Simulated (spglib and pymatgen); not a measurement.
Simulated powder pattern, Co Kα, λ = 1.79026 Å (kinematic, ideal powder, no thermal factors, no anomalous dispersion; the 14 strongest lines at most, above 1 %, up to 2θ = 90°):

```csv
2θ (°),I/Imax (%)
22.60,59
30.71,36
31.19,55
35.43,23
35.45,86
38.88,100
41.29,86
46.15,49
51.36,30
53.28,20
60.70,29
65.05,18
71.51,27
76.32,18
```

Question: Pick the candidate that matches the pattern.
A. Sr2SiS4, P2₁/m (No. 11), a = 6.6087 Å, b = 6.6595 Å, c = 8.2623 Å, α = γ = 90.00°, β = 108.22°
B. SrAlSi, P-6m2 (No. 187), a = b = 4.2498 Å, c = 4.7795 Å, α = β = 90.00°, γ = 120.00°
C. SrSi3Ni, I4mm (No. 107), a = b = 4.1723 Å, c = 9.7816 Å, α = β = γ = 90.00°
D. Sr(SiPd)2, I4/mmm (No. 139), a = b = 4.3044 Å, c = 10.0003 Å, α = β = γ = 90.00°

Answer: A, Sr2SiS4, P2₁/m (No. 11), a = 6.6087 Å, b = 6.6595 Å, c = 8.2623 Å, α = γ = 90.00°, β = 108.22°

Other candidates: SrAlSi, DFT-relaxed, Materials Project mp-3698; SrSi3Ni, DFT-relaxed, Materials Project mp-1069139; Sr(SiPd)2, DFT-relaxed, Materials Project mp-568402.

Structure: Materials Project mp-1104926, relaxed with DFT. Worked out with spglib and pymatgen to 0.01 Å.
